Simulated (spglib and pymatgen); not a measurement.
SmCd₃ structure problem

```
CELL_PARAMETERS angstrom
      6.69739     0.00000     0.00000
     -3.34870     5.80011     0.00000
      0.00000     0.00000     4.95080
ATOMIC_POSITIONS crystal
  Sm 0.33333 0.66667 0.75000
  Sm 0.66667 0.33333 0.25000
  Cd 0.15890 0.31780 0.25000
  Cd 0.84110 0.68220 0.75000
  Cd 0.84110 0.15890 0.75000
  Cd 0.15890 0.84110 0.25000
  Cd 0.68220 0.84110 0.25000
  Cd 0.31780 0.15890 0.75000
```

Task: Compute the reciprocal basis b1, b2, b3 (a_i·b_j = 2π δ_ij).

Result: rows in 1/Å:
```
0.9382  0.5416  0.0000
0.0000  1.0833  0.0000
0.0000  0.0000  1.2691
```

Zone volume 1.290 Å⁻³.

Task: Reduce the Γ-centred 6×6×8 Monkhorst–Pack mesh by symmetry and time reversal: how many points are left?

Result: 35 of 288.

Coordinates from mp-979465 of the Materials Project (computed, not measured). Worked out with spglib and pymatgen to 0.01 Å.
